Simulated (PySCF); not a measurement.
Gas-phase reaction: 3 HCl + 3 C3H4 (allene) ⇌ 3 CH3Cl + C6H6

Energies from PySCF, thermal terms from the rigid-rotor harmonic-oscillator model, ideal gas at 1 bar. 'Table' is the NASA 1993 thermochemical table (part measured, part estimated). † marks an energy on the PBE0/def2-TZVP geometry and frequencies; other levels use their own. MP2 and CCSD(T) freeze the core. 6-31G* has spherical d functions here. All species are closed-shell singlets. B3LYP is the form with VWN-RPA correlation. MP2 isn't extrapolated to the basis-set limit; its ΔH°(298 K) is -502.3 kJ in def2-SVP and -505.4 kJ in def2-TZVPP. CCSD(T) isn't extrapolated to the basis-set limit. The harmonic model lacks anharmonicity and excited electronic states, which grow with temperature; levels with a mode under 35 cm⁻¹ are left out.

```csv
level,"ΔH°(298 K), kJ",minus table,"ΔG°(800 K), kJ"
table,-458.9,-,-191.2
B3LYP/def2-TZVP†,-414.4,44.5,-148.8
BLYP/def2-TZVP†,-365.6,93.3,-99.9
CCSD(T)/def2-SVP†,-444.0,14.9,-178.4
HF/6-31G*,-514.9,-56.0,-250.5
MP2/def2-SVP†,-502.3,-43.4,-236.7
r2SCAN/def2-TZVP†,-467.5,-8.6,-201.9
LDA/def2-TZVP†,-533.7,-74.8,-268.1
ωB97X-V/def2-TZVP†,-493.1,-34.2,-227.5
```
